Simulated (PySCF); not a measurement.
Gas-phase reaction: 2 W2O6 + 2 HF + 3 F2 = 4 WO2F2 + 2 HO2

Energies from PySCF, thermal terms from the rigid-rotor harmonic-oscillator model, ideal gas at 1 bar. † marks an energy on the PBE0/def2-TZVP geometry and frequencies; other levels use their own. MP2 freezes the core. Open shells (unrestricted): HO2 (multiplicity 2); the rest are closed-shell singlets. B3LYP is the form with VWN-RPA correlation. W: scalar-relativistic def2 core potential, no spin-orbit coupling. W2O6, WO2F2: computed as isolated molecules; such fragments, hydroxides, amides, oligomers or adducts are transient or little studied in the gas. MP2 isn't extrapolated to the basis-set limit.

B3LYP/def2-TZVP† gives ΔH°(298 K) = -1200 kJ.

What do PBE/def2-SVP, MP2/def2-TZVPP†, LDA/def2-TZVP† give?

PBE/def2-SVP: -1261 kJ; MP2/def2-TZVPP†: -1017 kJ; LDA/def2-TZVP†: -1129 kJ. For scale, ΔH°(298 K) is -1200 kJ at this level, -1150 kJ at ωB97M-V/def2-TZVP†, and runs from -1393 to -1017 kJ over the 17 levels computed.
